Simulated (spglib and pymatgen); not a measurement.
```yaml
crystal:
  lattice:
    - [-2.11277, 4.94677, 6.15705]
    - [2.11277, -4.94677, 6.15705]
    - [2.11277, 4.94677, -6.15705]
  atoms:
    - { symbol: Dy, position: [0.50000, 0.50000, 0.00000] }
    - { symbol: Dy, position: [0.17058, 0.17058, 0.00000] }
    - { symbol: Dy, position: [0.82942, 0.82942, 0.00000] }
    - { symbol: Ga, position: [0.09208, 0.37639, 0.71569] }
    - { symbol: Ga, position: [0.90792, 0.62361, 0.28431] }
    - { symbol: Ga, position: [0.66070, 0.37639, 0.28431] }
    - { symbol: Ga, position: [0.33930, 0.62361, 0.71569] }
    - { symbol: Ga, position: [0.79647, 0.16755, 0.62892] }
    - { symbol: Ga, position: [0.20353, 0.83245, 0.37108] }
    - { symbol: Ga, position: [0.53863, 0.16755, 0.37108] }
    - { symbol: Ga, position: [0.46137, 0.83245, 0.62892] }
    - { symbol: Rh, position: [0.00000, 0.50000, 0.50000] }
    - { symbol: Rh, position: [0.78156, 0.00000, 0.78156] }
    - { symbol: Rh, position: [0.21844, 0.00000, 0.21844] }
```

Task: Compute the reciprocal basis b1, b2, b3 (a_i·b_j = 2π δ_ij).

Result: rows in 1/Å:
```
0.0000  0.6351  0.5102
1.4870  0.0000  0.5102
1.4870  0.6351  0.0000
```

Zone volume 0.9637 Å⁻³.

Task: Reduce the Γ-centred 9×9×9 Monkhorst–Pack mesh by symmetry and time reversal: how many points are left?

Result: 125 of 729.

The structure is the DFT-relaxed one (GGA, GGA+U or r2SCAN) of Materials Project entry mp-1104487. By spglib and pymatgen, symprec 0.01 Å.
